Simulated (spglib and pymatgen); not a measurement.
```cif
data_Ce24Ge4Mg92
_chemical_formula_sum 'Ce24 Mg92 Ge4'
_space_group_name_H-M_alt 'Fm-3m'
_space_group_IT_number 225
_space_group_name_Hall '-F 4 2 3'
_cell_length_a 14.31386
_cell_length_b 14.31386
_cell_length_c 14.31386
_cell_angle_alpha 90.000
_cell_angle_beta 90.000
_cell_angle_gamma 90.000
loop_
_atom_site_label
_atom_site_type_symbol
_atom_site_symmetry_multiplicity
_atom_site_Wyckoff_symbol
_atom_site_fract_x
_atom_site_fract_y
_atom_site_fract_z
_atom_site_occupancy
Ce1 Ce 24 e 0.00000 0.00000 0.20614 1
Mg1 Mg 32 f 0.16806 0.16806 0.16806 1
Mg2 Mg 32 f 0.37828 0.37828 0.37828 1
Mg3 Mg 24 d 0.00000 0.25000 0.25000 1
Mg4 Mg 4 b 0.50000 0.50000 0.50000 1
Ge1 Ge 4 a 0.00000 0.00000 0.00000 1
```

Problem. Do the factor-group analysis of the Γ-point phonons.

Solution. Point group m-3m, 30 atoms in the primitive cell, 90 modes. Γ = 3A1g + 3Eg + 3T1g + 5T2g + 3A2u + 3Eu + 11T1u + 5T2u. Acoustic: T1u. IR active: 10T1u. Raman active: 3A1g + 3Eg + 5T2g. Silent: 3T1g + 3A2u + 3Eu + 5T2u. (Labels as in phonopy's character tables, standard setting.)

Coordinates from mp-1192839 of the Materials Project (computed, not measured). By spglib and pymatgen, symprec 0.01 Å.
